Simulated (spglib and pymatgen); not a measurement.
Er8Ga3Co structure problem

Given:

```
Er8Ga3Co
1.0
    9.84487     0.00000     0.00000
   -4.92244     8.52591     0.00000
    0.00000     0.00000     6.83585
Er Ga Co
16 6 2
Direct
  0.00000   0.00000   0.77007
  0.00000   0.00000   0.27007
  0.82690   0.65379   0.49092
  0.17310   0.82690   0.99092
  0.34621   0.17310   0.49092
  0.17310   0.34621   0.99092
  0.82690   0.17310   0.49092
  0.65379   0.82690   0.99092
  0.66667   0.33333   0.17215
  0.33333   0.66667   0.67215
  0.53687   0.07373   0.79185
  0.46313   0.53687   0.29185
  0.92627   0.46313   0.79185
  0.46313   0.92627   0.29185
  0.53687   0.46313   0.79185
  0.07373   0.53687   0.29185
  0.83632   0.67263   0.04151
  0.16368   0.83632   0.54151
  0.32737   0.16368   0.04151
  0.16368   0.32737   0.54151
  0.83632   0.16368   0.04151
  0.67263   0.83632   0.54151
  0.66667   0.33333   0.55811
  0.33333   0.66667   0.05811
```

Question: Reduce this cell to its standard setting and name the space group.

Answer: Hexagonal, point group 6mm, Pearson symbol hP24; the primitive cell holds 24 atoms. Sites, in one of the equivalent choices of origin:

Space group P6₃mc (No. 186); a = 9.845 Å, b = 9.845 Å, c = 6.836 Å, α = 90.00°, β = 90.00°, γ = 120.00°

| atom | site | symmetry | x | y | z |
|---|---|---|---|---|---|
| Er | 2a | 3m. | 0.0000 | 0.0000 | 0.2701 |
| Er | 6c | .m. | 0.3462 | 0.1731 | 0.4909 |
| Er | 2b | 3m. | 0.6667 | 0.3333 | 0.1721 |
| Er | 6c | .m. | 0.0737 | 0.5369 | 0.2919 |
| Ga | 6c | .m. | 0.3274 | 0.1637 | 0.0415 |
| Co | 2b | 3m. | 0.3333 | 0.6667 | 0.0581 |

The structure is the DFT-relaxed one (GGA, GGA+U or r2SCAN) of Materials Project entry mp-862995. Worked out with spglib and pymatgen to 0.01 Å.
